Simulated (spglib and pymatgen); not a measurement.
Ce6Mg23Ge: a form to analyse

Ce6Mg23Ge: cubic, a = 14.3139 Å, b = 14.3139 Å, c = 14.3139 Å, α = 90.00°, β = 90.00°, γ = 90.00°.

Question: Compute d for (1 1 -2) and (-2 3 1) and their interplanar angle.

Answer: d(1 1 -2) = 5.844 Å, d(-2 3 1) = 3.826 Å, angle between normals 96.3°; both lie in the zone [735].

Question: Compute d for (-2 0 3) and (-1 2 0) and their interplanar angle.

Answer: d(-2 0 3) = 3.970 Å, d(-1 2 0) = 6.401 Å, angle between normals 75.6°; both lie in the zone [-6 -3 -4].

Question: Give the spacings of the planes (-2 1 1) and (-2 0 3) and the angle between them.

Answer: d(-2 1 1) = 5.844 Å, d(-2 0 3) = 3.970 Å, angle between normals 37.6°; both lie in the zone [342].

Coordinates from mp-1192839 of the Materials Project (computed, not measured). By spglib and pymatgen, symprec 0.01 Å.
